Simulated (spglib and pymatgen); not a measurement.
Space group R-3m, hexagonal axes (No. 166); a = b = 3.339 Å, c = 24.622 Å, α = β = 90.00°, γ = 120.00°

```tsv
atom	site	symmetry	x	y	z
In	3a	-3m	0.0000	0.0000	0.0000
In	6c	3m	0.0000	0.0000	0.2220
```

Problem. Compute the powder pattern for Cu Kα radiation (λ = 1.54184 Å).

Solution. Simulated powder pattern, Cu Kα, λ = 1.54184 Å (kinematic, ideal powder, no thermal factors, no anomalous dispersion; the 30 strongest lines at most, above 1 %, up to 2θ = 90°):

```json
[
 {"2θ (°)": "31.14", "d (Å)": "2.872", "I/Imax (%)": "37", "hkl": "(1 0 -1 1)"},
 {"2θ (°)": "31.79", "d (Å)": "2.815", "I/Imax (%)": "15", "hkl": "(0 1 -1 2)"},
 {"2θ (°)": "32.73", "d (Å)": "2.736", "I/Imax (%)": "53", "hkl": "(0009)"},
 {"2θ (°)": "34.26", "d (Å)": "2.617", "I/Imax (%)": "100", "hkl": "(1 0 -1 4)"},
 {"2θ (°)": "36.02", "d (Å)": "2.494", "I/Imax (%)": "88", "hkl": "(0 1 -1 5)"},
 {"2θ (°)": "40.38", "d (Å)": "2.234", "I/Imax (%)": "7.8", "hkl": "(1 0 -1 7)"},
 {"2θ (°)": "42.91", "d (Å)": "2.108", "I/Imax (%)": "15", "hkl": "(0 1 -1 8)"},
 {"2θ (°)": "48.56", "d (Å)": "1.875", "I/Imax (%)": "11", "hkl": "(1 0 -1 10)"},
 {"2θ (°)": "51.64", "d (Å)": "1.770", "I/Imax (%)": "3.6", "hkl": "(0 1 -1 11)"},
 {"2θ (°)": "55.00", "d (Å)": "1.670", "I/Imax (%)": "35", "hkl": "(1 1 -2 0)"},
 {"2θ (°)": "58.23", "d (Å)": "1.584", "I/Imax (%)": "21", "hkl": "(1 0 -1 13)"},
 {"2θ (°)": "61.73", "d (Å)": "1.503", "I/Imax (%)": "18", "hkl": "(0 1 -1 14)"},
 {"2θ (°)": "64.56", "d (Å)": "1.443", "I/Imax (%)": "4.3", "hkl": "(0 2 -2 1)"},
 {"2θ (°)": "64.94", "d (Å)": "1.436", "I/Imax (%)": "1.8", "hkl": "(2 0 -2 2)"},
 {"2θ (°)": "65.49", "d (Å)": "1.425", "I/Imax (%)": "41", "hkl": "(1 1 -2 9)"},
 {"2θ (°)": "66.41", "d (Å)": "1.408", "I/Imax (%)": "14", "hkl": "(0 2 -2 4)"},
 {"2θ (°)": "67.51", "d (Å)": "1.387", "I/Imax (%)": "13", "hkl": "(2 0 -2 5)"},
 {"2θ (°)": "68.61", "d (Å)": "1.368", "I/Imax (%)": "5.9", "hkl": "(0 0 0 18)"},
 {"2θ (°)": "69.15", "d (Å)": "1.359", "I/Imax (%)": "1.5", "hkl": "(1 0 -1 16)"},
 {"2θ (°)": "70.40", "d (Å)": "1.337", "I/Imax (%)": "1.4", "hkl": "(0 2 -2 7)"},
 {"2θ (°)": "72.18", "d (Å)": "1.309", "I/Imax (%)": "3.0", "hkl": "(2 0 -2 8)"},
 {"2θ (°)": "73.07", "d (Å)": "1.295", "I/Imax (%)": "2.7", "hkl": "(0 1 -1 17)+(1 1 -2 12)"},
 {"2θ (°)": "76.38", "d (Å)": "1.247", "I/Imax (%)": "2.7", "hkl": "(0 2 -2 10)"},
 {"2θ (°)": "81.37", "d (Å)": "1.183", "I/Imax (%)": "2.4", "hkl": "(1 0 -1 19)"},
 {"2θ (°)": "84.25", "d (Å)": "1.149", "I/Imax (%)": "7.0", "hkl": "(0 2 -2 13)"},
 {"2θ (°)": "87.29", "d (Å)": "1.117", "I/Imax (%)": "6.8", "hkl": "(2 0 -2 14)"},
 {"2θ (°)": "89.82", "d (Å)": "1.092", "I/Imax (%)": "3.6", "hkl": "(2 1 -3 1)"}
]
```

The structure is the DFT-relaxed one (GGA, GGA+U or r2SCAN) of Materials Project entry mp-1184502. By spglib and pymatgen, symprec 0.01 Å.
